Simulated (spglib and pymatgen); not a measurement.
Ta2H in C222

Space group C222 (No. 21); a = 3.441 Å, b = 4.743 Å, c = 4.759 Å, α = β = γ = 90.00°

| atom | site | symmetry | x | y | z |
|---|---|---|---|---|---|
| Ta | 4k | ..2 | 0.2500 | 0.2500 | 0.2646 |
| H | 2a | 222 | 0.0000 | 0.0000 | 0.0000 |

What layers does a cut along (100) meet, and what is the surface unit cell?

Surface mesh 4.743 Å × 4.759 Å, angle 90.0°, area 22.57 Å². The stacking repeats (up to a lateral shift) every 1.720 Å. Layers (atoms within 0.1 Å grouped), per mesh:

```csv
layer,height (Å),atoms,gap to next (Å)
1,0.00,Ta2,0.86
2,0.86,H,0.86
```

Structure: Materials Project mp-24082, relaxed with DFT. Analysis: spglib and pymatgen, 0.01 Å.
